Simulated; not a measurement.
## Preparing SrTl2P4O12 (I-4) as a host crystal

Before any defect goes in: SrTl2P4O12 (I-4) at rest, and how it screens a charge.

Program: an electronic-structure code. Level of theory: plane-wave PAW DFT, PBEsol; relaxation of the host's cell and atoms; PAW set soft_1, in the first sound run; inputs show where later runs differ. Results are calculated unless marked as measured.

## (1) The structure

The structure is tetragonal, space group I-4 (No. 82). Conventional cell: a = 7.564 Å, b = 7.564 Å, c = 10.214 Å, α = 90.00°, β = 90.00°, γ = 90.00°. Nearest to Sr lie 8 O at 2.56 to 2.67 Å. Nearest to Tl lie 2 O at 2.86 Å. P has 4 O at 1.48 to 1.61 Å nearest. O has 2 P at 1.61 Å nearest. Nearest to O lie 1 P at 1.48 Å and 1 Sr at 2.67 Å. O has 1 P at 1.49 Å and 1 Sr at 2.56 Å nearest. Farther neighbours and most contacts between anions are not listed.

## (2) Host cell relaxation

Lattice and positions are set free, within the symmetry that the program keeps.

The input, cell/input.yaml:

```yaml
crystal:
  lattice:
    - [-3.7817551, 3.7817551, 5.1071215]
    - [3.7817551, -3.7817551, 5.1071215]
    - [3.7817551, 3.7817551, -5.1071215]
  atoms:
    - { symbol: Sr, position: [0.0, 0.0, 0.0] }
    - { symbol: Tl, position: [0.41804195, 0.91804195, 0.5] }
    - { symbol: Tl, position: [0.08195805, 0.58195805, 0.5] }
    - { symbol: P, position: [0.56306303, 0.00192559, 0.12880707] }
    - { symbol: P, position: [0.87311852, 0.43425596, 0.87119293] }
    - { symbol: P, position: [0.56574404, 0.43693697, 0.43886256] }
    - { symbol: P, position: [0.99807441, 0.12688148, 0.56113744] }
    - { symbol: O, position: [0.62412215, 0.26302938, 0.25682775] }
    - { symbol: O, position: [0.00620163, 0.3672944, 0.74317225] }
    - { symbol: O, position: [0.6327056, 0.37587785, 0.63890723] }
    - { symbol: O, position: [0.73697062, 0.99379837, 0.36109277] }
    - { symbol: O, position: [0.61258091, 0.91510383, 0.93787129] }
    - { symbol: O, position: [0.97723254, 0.67470962, 0.06212871] }
    - { symbol: O, position: [0.32529038, 0.38741909, 0.30252292] }
    - { symbol: O, position: [0.08489617, 0.02276746, 0.69747708] }
    - { symbol: O, position: [0.34309226, 0.90283134, 0.06305528] }
    - { symbol: O, position: [0.83977606, 0.28003698, 0.93694472] }
    - { symbol: O, position: [0.71996302, 0.65690774, 0.55973908] }
    - { symbol: O, position: [0.09716866, 0.16022394, 0.44026092] }
basis:
  ecutwfc: 420
  xc_grid: 2
hamiltonian:
  xc: pbesol
  pseudopotentials: { kind: paw, paw: { folder: soft_1 }, xc_functional: pbe }
kpoints:
  mp_grid: { grid: [5, 5, 5] }
scf:
  occupations: { method: fixed }
  max_iter: 100
relax:
  f_tol: 0.005
  max_steps: 60
  cell: {}
output:
  forces: true
  stress: true
checkpoint:
  write: "../cell.run"
  compress: false
  write_wavefunctions: false
  write_every: 100000
```

Command:

```bash
dft run input.yaml --threads 4 --pin off --max-ram 7536MiB --backend cpu --events-out ev --progress --plain --runs-dir out
```

Numbers of over 12 decimals in the logs are rounded to 6 here.

Log:

```text
[... repeated set-up lines and file paths are left out, and long positions are rounded to six places ...]
Engine: dft, aarch64-unknown-linux-gnu
Pseudopotentials: kind: paw
Pseudopotential: Sr, paw, valence charge 10, recommended cutoff 420 eV (normal), soft_1/Sr.paw
Pseudopotential: Tl, paw, valence charge 13, recommended cutoff 420 eV (normal), soft_1/Tl.paw
Pseudopotential: P, paw, valence charge 5, recommended cutoff 420 eV (normal), soft_1/P.paw
Pseudopotential: O, paw, valence charge 6, recommended cutoff 420 eV (normal), soft_1/O.paw
Functional definition: PBEsol
  exchange = pbesol_x
  correlation = pbesol_c
Crystal: 19 atoms, lattice volume = 292.161 Å³
Basis set: ecut = 420 eV, 5745 PW (Γ), exchange–correlation on 100×100×100 points (8 copies of the dense FFT grid, shifted against one another)
Bands: 83, of which v1, the nominal top of the filled ones, is band 64 counted from 1 (63 counted from 0)
Symmetry: 4 space group operations
Space group: I-4 (ITA 82), of the structure as read, at distance tolerance 6.6e-5 Å
k-points: 21 of 125 (time reversal used)
Non-local potential: Sr, projectors of the file, l = 0: 3, l = 1: 2, l = 2: 2
Non-local potential: Tl, projectors of the file, l = 0: 2, l = 1: 2, l = 2: 2, l = 3: 1
Non-local potential: P, projectors of the file, l = 0: 2, l = 1: 2, l = 2: 1
Non-local potential: O, projectors of the file, l = 0: 2, l = 1: 2, l = 2: 1
PAW form: soft (Blöchl's): semilocal exchange-correlation on the pseudo side does not see the compensation charge
PAW frozen core: Sr, regenerated for the run's functional, and the local potential with it (the file was generated under x = pbe(κ = 0.804, μ = 0.219515), c = pbe(β = 0.066725))
PAW frozen core: Tl, regenerated for the run's functional, and the local potential with it (the file was generated under x = pbe(κ = 0.804, μ = 0.219515), c = pbe(β = 0.066725))
PAW frozen core: P, regenerated for the run's functional, and the local potential with it (the file was generated under x = pbe(κ = 0.804, μ = 0.219515), c = pbe(β = 0.066725))
PAW frozen core: O, regenerated for the run's functional, and the local potential with it (the file was generated under x = pbe(κ = 0.804, μ = 0.219515), c = pbe(β = 0.066725))
PAW one-centre angular grid: Sr, 110 points (default); XC on 64 Gauss nodes
PAW one-centre angular grid: Tl, 590 points (default); XC on 64 Gauss nodes
PAW one-centre angular grid: P, 110 points (default); XC on 64 Gauss nodes
PAW one-centre angular grid: O, 110 points (default); XC on 64 Gauss nodes
Initial density: superposition of atomic densities (chi_scale 0.1, normalization cell, long waves kept (reshape's long-wave potential 0.19 eV rms))
Initial wavefunctions: pseudopotential atomic-orbital guess
Functional: x = pbesol(κ = 0.804, μ = 0.123457), c = pbesol(β = 0.046)
SCF iter   1: F=—  HF=-35800.721492 eV  |F-HF|=—  |Δ(HF+E_count)|=         —  Δρ=7.93e-2  dr2=3.25e1  ethr=3.10e-3  ⟨swp⟩=7.4  Hψ=7017  notcnv=0  defer=338
preconditioner: auto → Resta (q_TF=auto, 2.378 Å⁻¹)  ε∞=3.3  [insulator: Δε(μ)=2.631 eV  Ē_g=15.964 eV  n_scr=62 (ndim 8)  ℏωp=24.4 eV  f_vac=0.084  ε∞_Penn≈3.3]
SCF iter   2: F=—  HF=-35791.740893 eV  |F-HF|=—  |Δ(HF+E_count)|=    8.98e0  Δρ=3.87e-2  dr2=6.20e0  ethr=3.10e-3  ⟨swp⟩=4.1  Hψ=3590  notcnv=0  defer=339
SCF iter   3: F=—  HF=-35789.769815 eV  |F-HF|=—  |Δ(HF+E_count)|=    1.97e0  Δρ=1.69e-2  dr2=1.17e0  ethr=3.10e-3  ⟨swp⟩=4.0  Hψ=3161  notcnv=0  defer=234
automatic band count: iteration 3 solves 78 bands in place of 83: the levels show a gap, and the empty bands left out lie too high to hold charge; the band table lists the bands solved (type scf.n_extra_bands for more)
SCF iter   4: F=—  HF=-35789.447532 eV  |F-HF|=—  |Δ(HF+E_count)|=   3.22e-1  Δρ=6.31e-3  dr2=1.33e-1  ethr=9.14e-4  ⟨swp⟩=4.1  Hψ=2980  notcnv=0  defer=249
SCF iter   5: F=—  HF=-35789.428867 eV  |F-HF|=—  |Δ(HF+E_count)|=   1.87e-2  Δρ=2.39e-3  dr2=1.93e-2  ethr=1.04e-4  ⟨swp⟩=3.0  Hψ=2776  notcnv=0  defer=250
SCF iter   6: F=—  HF=-35789.431359 eV  |F-HF|=—  |Δ(HF+E_count)|=   2.49e-3  Δρ=9.64e-4  dr2=3.57e-3  ethr=1.51e-5  ⟨swp⟩=3.1  Hψ=2937  notcnv=0  defer=249
SCF iter   7: F=—  HF=-35789.433651 eV  |F-HF|=—  |Δ(HF+E_count)|=   2.29e-3  Δρ=3.90e-4  dr2=5.55e-4  ethr=2.79e-6  ⟨swp⟩=3.1  Hψ=2977  notcnv=0  defer=249
SCF iter   8: F=—  HF=-35789.434445 eV  |F-HF|=—  |Δ(HF+E_count)|=   7.94e-4  Δρ=2.57e-4  dr2=1.71e-4  ethr=4.34e-7  ⟨swp⟩=3.0  Hψ=2877  notcnv=0  defer=248
SCF iter   9: F=—  HF=-35789.434529 eV  |F-HF|=—  |Δ(HF+E_count)|=   8.47e-5  Δρ=1.08e-4  dr2=3.11e-5  ethr=1.33e-7  ⟨swp⟩=2.7  Hψ=2763  notcnv=0  defer=251
SCF iter  10: F=—  HF=-35789.434358 eV  |F-HF|=—  |Δ(HF+E_count)|=   1.72e-4  Δρ=1.97e-5  dr2=1.74e-6  ethr=2.43e-8  ⟨swp⟩=2.7  Hψ=2520  notcnv=0  defer=247
SCF iter  11: F=—  HF=-35789.434362 eV  |F-HF|=—  |Δ(HF+E_count)|=   4.03e-6  Δρ=5.03e-6  dr2=1.03e-7  ethr=1.36e-9  ⟨swp⟩=2.4  Hψ=2605  notcnv=0  defer=250
SCF iter  12: F=-35789.434362 eV  HF=-35789.434362 eV  |F-HF|=5.12e-9  |Δ(HF+E_count)|=   1.66e-7  Δρ=1.91e-6  dr2=1.04e-8  ethr=7.81e-11  ⟨swp⟩=6.0  Hψ=6349  notcnv=0
SCF 1 converged in 12 iterations: F = -35789.434362 eV  dr2 = 1.04e-8
  greatest PAW one-centre occupation: 0.986 electrons in one spin orbital (limit 2), on the Sr atom at site 0 (counted from 0), in its partial waves of l = 0
relax step   1: F+E_penalty+E_count = -35789.43436203 eV  Δ(F+E_penalty+E_count) = +0.000e0 eV  max|allowed force component| = 6.705e-1 eV/Å  Δτ_max = 0.0000 Å  P = +2.214 GPa  Ω = 292.161 Å³  (12 SCF iters, dr2 threshold 1.00e-7 eV, accepted)
[... the SCF cycles and remarks between the steps are left out from here to the last step ...]
relax step   2: F+E_penalty+E_count = -35789.47944751 eV  Δ(F+E_penalty+E_count) = -4.509e-2 eV  max|allowed force component| = 3.093e-1 eV/Å  Δτ_max = 0.0332 Å  P = +1.772 GPa  Ω = 288.952 Å³  energy of the carried Pulay correction = +6.315e-3 eV  (7 SCF iters, dr2 threshold 1.90e-6 eV, accepted)
relax step   3: F+E_penalty+E_count = -35789.49529202 eV  Δ(F+E_penalty+E_count) = -1.584e-2 eV  max|allowed force component| = 1.668e-1 eV/Å  Δτ_max = 0.0108 Å  P = +0.321 GPa  Ω = 292.475 Å³  energy of the carried Pulay correction = -6.137e-4 eV  (6 SCF iters, dr2 threshold 1.90e-6 eV, accepted)
relax step   4: F+E_penalty+E_count = -35789.49644067 eV  Δ(F+E_penalty+E_count) = -1.149e-3 eV  max|allowed force component| = 9.796e-2 eV/Å  Δτ_max = 0.0048 Å  P = -0.030 GPa  Ω = 293.157 Å³  energy of the carried Pulay correction = -1.944e-3 eV  (5 SCF iters, dr2 threshold 1.74e-6 eV, accepted)
relax step   5: F+E_penalty+E_count = -35789.49847404 eV  Δ(F+E_penalty+E_count) = -2.033e-3 eV  max|allowed force component| = 3.601e-2 eV/Å  Δτ_max = 0.0115 Å  P = +0.022 GPa  Ω = 293.122 Å³  energy of the carried Pulay correction = -1.876e-3 eV  (6 SCF iters, dr2 threshold 6.00e-7 eV, accepted)
relax step   6: F+E_penalty+E_count = -35789.49876101 eV  Δ(F+E_penalty+E_count) = -2.870e-4 eV  max|allowed force component| = 1.261e-2 eV/Å  Δτ_max = 0.0075 Å  P = -0.029 GPa  Ω = 293.074 Å³  energy of the carried Pulay correction = -1.782e-3 eV  (6 SCF iters, dr2 threshold 8.11e-8 eV, accepted)
relax step   7: F+E_penalty+E_count = -35789.49915780 eV  Δ(F+E_penalty+E_count) = -3.968e-4 eV  max|allowed force component| = 3.492e-3 eV/Å  Δτ_max = 0.0043 Å  P = -0.002 GPa  Ω = 292.910 Å³  energy of the carried Pulay correction = -1.464e-3 eV  (7 SCF iters, dr2 threshold 9.94e-9 eV, accepted)
Initial wavefunctions: pseudopotential atomic-orbital guess (no wavefunctions were taken with the density)
iter 1 solved again at ethr=2.02e-7 eV; its pass at ethr=3.10e-3 eV (dr2=2.59e-4 eV) is discarded
SCF iter   1: F=—  HF=-35789.500639 eV  |F-HF|=—  |Δ(HF+E_count)|=         —  Δρ=3.96e-5  dr2=3.92e-7  ethr=2.02e-7  ⟨swp⟩=5.9  Hψ=12844  notcnv=0  defer=354
SCF iter   2: F=—  HF=-35789.500483 eV  |F-HF|=—  |Δ(HF+E_count)|=   1.56e-4  Δρ=1.99e-5  dr2=1.07e-7  ethr=3.06e-10  ⟨swp⟩=4.6  Hψ=4059  notcnv=0  defer=354
SCF iter   3: F=—  HF=-35789.500502 eV  |F-HF|=—  |Δ(HF+E_count)|=   1.89e-5  Δρ=5.61e-6  dr2=4.53e-8  ethr=8.39e-11  ⟨swp⟩=2.9  Hψ=2824  notcnv=0  defer=354
SCF iter   4: F=—  HF=-35789.500503 eV  |F-HF|=—  |Δ(HF+E_count)|=   5.17e-7  Δρ=5.84e-7  dr2=9.63e-10  ethr=3.54e-11  ⟨swp⟩=2.6  Hψ=2610  notcnv=0  defer=354
SCF iter   5: F=-35789.500503 eV  HF=-35789.500503 eV  |F-HF|=1.75e-10  |Δ(HF+E_count)|=  7.86e-10  Δρ=1.80e-7  dr2=1.35e-10  ethr=1.00e-12  ⟨swp⟩=7.5  Hψ=7264  notcnv=0
SCF 8 converged in 5 iterations: F = -35789.500503 eV  dr2 = 1.35e-10
relax step   8: F+E_penalty+E_count = -35789.50050290 eV  Δ(F+E_penalty+E_count) = -1.345e-3 eV  max|allowed force component| = 3.613e-3 eV/Å  Δτ_max = 0.0000 Å  P = +0.012 GPa  Ω = 292.910 Å³  stress off target by 2.20e-2 GPa  SCF on the basis re-selected at this cell (its energy is not comparable with the rows above)  (5 SCF iters)
basis re-selected at this cell: Δ(F+E_penalty+E_count) = -1.345e-3 eV, ΔP = +0.014 GPa vs the last step (what re-selecting the basis moved, of the pressure what is left beyond the Pulay correction that the steps carried, after the strain that the cell walked [...]
SCF converged after 5 iterations
Free energy (F): -35789.500503 eV
Harris-Foulkes:  -35789.500503 eV  (|F-HF|=1.75e-10)
Internal energy: -35789.500503 eV  (E = F + TS)
E sigma→0 (E₀):  -35789.500503 eV
Fermi energy:    3.922427 eV
--- Per-component energies (eV) ---
  E_band       = -540.811421
  E_kinetic    = 3113.135749
  E_local      = -8951.917677  (includes V_loc(G=0)·N_el)
  E_nonlocal   = 1621.903025
  E_hartree    = 3250.133908
  E_xc         = -1692.591260
  E_vxc        = -1750.262762  (∫ρ·V_xc dr)
  E_paw        = -26770.933277  (= ΣΔE_a)
  E_vpaw       = -1073.946410  (= ΣTr[D̂ρ^β])
  E_aug_tail   = 0.009208  (compensation charges beyond the density's cutoff)
  E_ewald      = -6360.059031
  E_core_change = 0.818853  (= ΣΔE_core)
  E_smearing   = -0.000000  (= −TS)
  E_closure    = 0.000000  (closes the sum)
  Σ components = -35789.500503   (vs F -35789.500503, Δ=0.00e0)
--- Forces (eV/Å), atoms counted from 1 ---
  atom   1  Sr     0.00000000    -0.00000000     0.00000000
  atom   2  Tl     0.00000000     0.00000000     0.00037102
  atom   3  Tl    -0.00000000    -0.00000000    -0.00037102
  atom   4  P     -0.00024055     0.00112997     0.00306330
  atom   5  P      0.00024055    -0.00112997     0.00306330
  atom   6  P     -0.00112997    -0.00024055    -0.00306330
  atom   7  P      0.00112997     0.00024055    -0.00306330
  atom   8  O      0.00032560     0.00136708    -0.00173377
  atom   9  O     -0.00032560    -0.00136708    -0.00173377
  atom  10  O     -0.00136708     0.00032560     0.00173377
  atom  11  O      0.00136708    -0.00032560     0.00173377
  atom  12  O     -0.00072461     0.00159306     0.00219760
  atom  13  O      0.00072461    -0.00159306     0.00219760
  atom  14  O     -0.00159306    -0.00072461    -0.00219760
  atom  15  O      0.00159306     0.00072461    -0.00219760
  atom  16  O      0.00212436    -0.00023350    -0.00361314
  atom  17  O     -0.00212436     0.00023350    -0.00361314
  atom  18  O      0.00023350     0.00212436     0.00361314
  atom  19  O     -0.00023350    -0.00212436     0.00361314
  max |Σ_I F_I| component: 3.56e-17 eV/Å
--- Stress (GPa, compression-positive) ---
        0.022028      -0.000001       0.000000
        0.000001       0.022028      -0.000000
        0.000000      -0.000000      -0.009483
  P = ⅓ Tr σ = 0.0115 GPa (0.115 kbar)
--- Relaxed structure (7 steps of the walk, 7 accepted, 1 SCFs on fresh bases) ---
  F+E_penalty+E_count = -35789.50050290 eV   max|allowed force component| = 3.613e-3 eV/Å   (the final SCF, on the basis selected at the relaxed cell)
  cell:  # Å, volume = 292.9105 Å³
    - [-3.793497, 3.793497, 5.088567]
    - [3.793497, -3.793497, 5.088567]
    - [3.793497, 3.793497, -5.088567]
  atoms:
    - { symbol: Sr, position: [0, 0, 0] }
    - { symbol: Tl, position: [0.417954, 0.917954, 0.500000] }
    - { symbol: Tl, position: [0.082046, 0.582046, 0.5] }
    - { symbol: P, position: [0.561879, 0.003969, 0.128267] }
    - { symbol: P, position: [0.875702, 0.433611, 0.871733] }
    - { symbol: P, position: [0.566389, 0.438121, 0.442090] }
    - { symbol: P, position: [0.996031, 0.124298, 0.557910] }
    - { symbol: O, position: [0.627278, 0.267402, 0.258701] }
    - { symbol: O, position: [0.008701, 0.368577, 0.741299] }
    - { symbol: O, position: [0.631423, 0.372722, 0.640124] }
    - { symbol: O, position: [0.732598, 0.991299, 0.359876] }
    - { symbol: O, position: [0.613152, 0.917394, 0.937128] }
    - { symbol: O, position: [0.980266, 0.676024, 0.062872] }
    - { symbol: O, position: [0.323976, 0.386848, 0.304242] }
    - { symbol: O, position: [0.082606, 0.019734, 0.695758] }
    - { symbol: O, position: [0.339071, 0.904680, 0.061033] }
    - { symbol: O, position: [0.843647, 0.278038, 0.938967] }
    - { symbol: O, position: [0.721962, 0.660929, 0.565609] }
    - { symbol: O, position: [0.095320, 0.156353, 0.434391] }
```

Run time: 1.7 min. Hardware: 4 threads of Arm Neoverse V1, shared host; peak memory 1 GiB; 6.5 min of CPU time.

Relaxation path:

```
step  energy less that of the first step (eV)  largest force component (eV/Å)  pressure (GPa)  volume (Å³)
   1                                   0.0000                          0.6705            2.21       292.16
   2                                  -0.0451                          0.3093            1.77       288.95
   3                                  -0.0609                          0.1668            0.32       292.48
   4                                  -0.0621                          0.0980           -0.03       293.16
   5                                  -0.0641                          0.0360            0.02       293.12
   6                                  -0.0644                          0.0126           -0.03       293.07
   7                                  -0.0648                          0.0035            0.00       292.91
  8*                                  -0.0661                          0.0036            0.01       292.91
```

Relaxation steps marked * repeat the geometry before them on a plane-wave basis chosen anew for their cell, so energy and pressure can jump there.

Forces are held to the 4 operations that the run works with; a distortion that breaks them can't arise in this run.

```
conventional cell, symmetrised  before   after  change
                         a (Å)   7.564   7.587  +0.3 %
                         b (Å)   7.564   7.587  +0.3 %
                         c (Å)  10.214  10.177  -0.4 %
              volume (Å³/atom)   15.38   15.42  +0.3 %
```

The atoms that moved most (Å, as changes of fractional coordinates times the final cell):

```
atom      dx      dy      dz  length
 O19  -0.030  -0.015   0.001   0.033
 O18   0.030   0.015   0.001   0.033
 O16   0.015  -0.030  -0.001   0.033
 O17  -0.015   0.030  -0.001   0.033
 O11   0.002  -0.012  -0.029   0.031
  O9  -0.012  -0.002   0.029   0.031
 O10  -0.002   0.012  -0.029   0.031
  O8   0.012   0.002   0.029   0.031
```

Numbers from this step:

```yaml
pressure: 0.01152 GPa
```

The relaxation ends with a largest force component of 0.0036 eV/Å and a pressure of 0.01 GPa.

(Continued in part 2 of 4.)

[Logs are printed without paths, hosts, clocks, repeated set-up lines and the standing remarks that a program may print on its own settings, such as how far it seeks lower states.]

[Hosts, paths, dates, database ids (printed as entryN), source tags and the programs' standing remarks are cut or masked in the printed files.]

[Runs of the host that timed out are not shown.]

[For some hosts the program warned that the k-mesh of the response run may be too coarse for force constants and the static dielectric constant; such warnings are not always shown.]
